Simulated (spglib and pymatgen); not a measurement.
Total pair distribution g(r) of the ideal crystal, all pairs weighted alike, broadened by a Gaussian of σ = 0.08 Å:

(r (Å), g(r)): (2.3, 0.00); (2.4, 0.01); (2.5, 0.21); (2.6, 1.66); (2.7, 2.86); (2.8, 1.90); (2.9, 3.22); (3.0, 2.78); (3.1, 1.49); (3.2, 1.78); (3.3, 2.04); (3.4, 0.84); (3.5, 0.49); (3.6, 0.79); (3.7, 0.31); (3.8, 0.05); (3.9, 0.27); (4.0, 0.67); (4.1, 0.68); (4.2, 1.03); (4.3, 0.96); (4.4, 0.78); (4.5, 1.13); (4.6, 1.00); (4.7, 0.48); (4.8, 0.14); (4.9, 0.56); (5.0, 1.62); (5.1, 1.95); (5.2, 1.40); (5.3, 0.92); (5.4, 1.44); (5.5, 1.90); (5.6, 1.15); (5.7, 0.64); (5.8, 0.70); (5.9, 0.63); (6.0, 1.28)

Q: Which structure gives this pair distribution?
A) Yb(GePd)2, I4/mmm (No. 139), a = b = 4.3419 Å, c = 10.0875 Å, α = β = γ = 90.00°
B) YbAsPd, P-62m (No. 189), a = b = 6.9332 Å, c = 4.2092 Å, α = β = 90.00°, γ = 120.00°
C) Yb(SiPd)2, I4/mmm (No. 139), a = b = 4.2240 Å, c = 9.8191 Å, α = β = γ = 90.00°
D) YbGa2Pd, Cmcm (No. 63), a = 4.4351 Å, b = 9.8686 Å, c = 6.8838 Å, α = β = γ = 90.00°

A: B, YbAsPd, P-62m (No. 189), a = b = 6.9332 Å, c = 4.2092 Å, α = β = 90.00°, γ = 120.00°

Other candidates: Yb(SiPd)2, DFT-relaxed, Materials Project mp-4633; YbGa2Pd, DFT-relaxed, Materials Project mp-972051; Yb(GePd)2, DFT-relaxed, Materials Project mp-3296.

Coordinates from mp-8953 of the Materials Project (computed, not measured). Analysis: spglib and pymatgen, 0.01 Å.
